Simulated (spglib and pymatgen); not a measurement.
FeAgBr$_{4}$ in P2₁/c

Space group P2₁/c (No. 14); a = 7.5654 Å, b = 6.9889 Å, c = 13.8942 Å, α = γ = 90.00°, β = 92.44°

```tsv
atom	site	symmetry	x	y	z
Fe	4e	1	0.2892	0.6768	0.0994
Ag	4e	1	0.8478	0.4899	0.1286
Br	4e	1	0.4455	0.1843	0.3082
Br	4e	1	0.0635	0.8278	0.1858
Br	4e	1	0.6838	0.1674	0.0484
Br	4e	1	0.1944	0.3567	0.0706
```

Decompose the zone-centre vibrations into irreducible representations and say which are IR or Raman active.

Point group 2/m, 24 atoms in the primitive cell, 72 modes. Γ = 18Ag + 18Bg + 18Au + 18Bu. Acoustic: Au + 2Bu. IR active: 17Au + 16Bu. Raman active: 18Ag + 18Bg. Silent: none. (Labels as in phonopy's character tables, standard setting.)

Structure: Materials Project mp-1212706, relaxed with DFT. Analysis: spglib and pymatgen, 0.01 Å.
